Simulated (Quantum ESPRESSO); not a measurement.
```xyz
8
Lattice="5.1294 0.0000 0.0000 0.0000 5.1294 0.0000 0.0000 0.0000 10.1287" Properties=species:S:1:pos:R:3 pbc="T T T"
Cs     0.0000     2.5647     3.0539
Cs     2.5647     0.0000     7.0748
Li     2.5647     0.0000     0.8567
Li     0.0000     2.5647     9.2720
Br     0.0000     2.5647     6.7515
Br     2.5647     0.0000     3.3772
Br     0.0000     0.0000     0.0000
Br     2.5647     2.5647     0.0000
```
The cell was made here from a computed Materials Project entry: strained by +2 % along the unique axis and by -1 % across it, atoms relaxed (PBE without dispersion, pw.x of a modified build of Quantum ESPRESSO, symmetry kept). The parent is CsLiBr2 in P4/nmm; whether this form has been observed was not checked. Stability against distortions was not tested. The layers lie 3.4 Å apart; this gap hangs on dispersion, and neither it nor the stacking was checked against the measured crystal.

A lattice sum over point charges, one formal value an element (Cs +1, Li +1, Br -1), with no Sternheimer factor, costs far less than a self-consistent run. Taken along the main axis of each site's self-consistent tensor, it gives:

```csv
site,"V along that axis, point charges (a.u.)"
"Cs (atoms 1, 2)",0.002
"Br1 (atoms 5, 6)",0.010
"Br2 (atoms 7, 8)",-0.009
```

### Question
How do the values of a PBE PAW density (pw.x of Quantum ESPRESSO, JTH datasets) with the all-electron reconstruction of Petrilli and co-workers compare?

### Answer
```
site  Vzz, PAW (a.u.)  PAW over point charges
----  ---------------  ----------------------
Cs              0.351                       –
Br1             0.479                      49
Br2            -0.144                      16
```
  Cores are frozen. Against all-electron runs on small test molecules, this scheme's |Vzz| missed by −5 % on Br. Cs had no test against all-electron runs. Spin–orbit coupling is left out, a limit on Cs.
